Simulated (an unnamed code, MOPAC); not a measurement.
Process, species as SMILES: [SiH3][SiH3] (Si2H6) [silylsilane] → [SiH2-][SiH3] + H+

Wanted: gas-phase deprotonation energy (enthalpy at 298 K), in kcal/mol. Set-up: spin-orbit terms left out; no dispersion term unless named; non-relativistic. First-principles rows: single points at B3LYP-D3(BJ) geometries (unnamed code), with unscaled harmonic terms from B3LYP/6-31G* (unnamed code) at its own minima. Semi-empirical rows: MOPAC heats of formation at their own minima for 298 K, the proton's as measured. Anions need diffuse functions, which STO-3G, LANL2DZ, def2-SVP, cc-pVDZ and Pople sets without + lack.

```json
[
 {"species": "[SiH3][SiH3] (Si2H6)", "coefficient": "-1", "E at HF/STO-3G (unnamed code), Eh": "-574.69439", "E at PBE0/def2-TZVPD (unnamed code), Eh": "-582.33855", "H(298 K) - E, kcal/mol": "34.66", "heat of formation at AM1 (MOPAC), kcal/mol": "16.14"},
 {"species": "[SiH2-][SiH3]", "coefficient": "+1", "E at HF/STO-3G (unnamed code), Eh": "-573.91104", "E at PBE0/def2-TZVPD (unnamed code), Eh": "-581.75760", "H(298 K) - E, kcal/mol": "27.41", "heat of formation at AM1 (MOPAC), kcal/mol": "-3.25"},
 {"species": "H+", "coefficient": "+1", "E at HF/STO-3G (unnamed code), Eh": "0.00000", "E at PBE0/def2-TZVPD (unnamed code), Eh": "0.00000", "H(298 K) - E, kcal/mol": "1.48", "heat of formation at AM1 (MOPAC), kcal/mol": "365.69"}
]
```

 1 Eh = 627.5095 kcal/mol.

Work the quantity out at each level.


- HF/STO-3G: the sum of coefficient times E is 0.78335 Eh, or 491.56 kcal/mol; the thermal terms add -5.77. Result: 485.8 kcal/mol.
- PBE0/def2-TZVPD: the sum of coefficient times E is 0.58095 Eh, or 364.55 kcal/mol; the thermal terms add -5.77. Result: 358.8 kcal/mol.
- AM1: the sum of coefficient times heat of formation is 346.30 kcal/mol; it needs no thermal term.
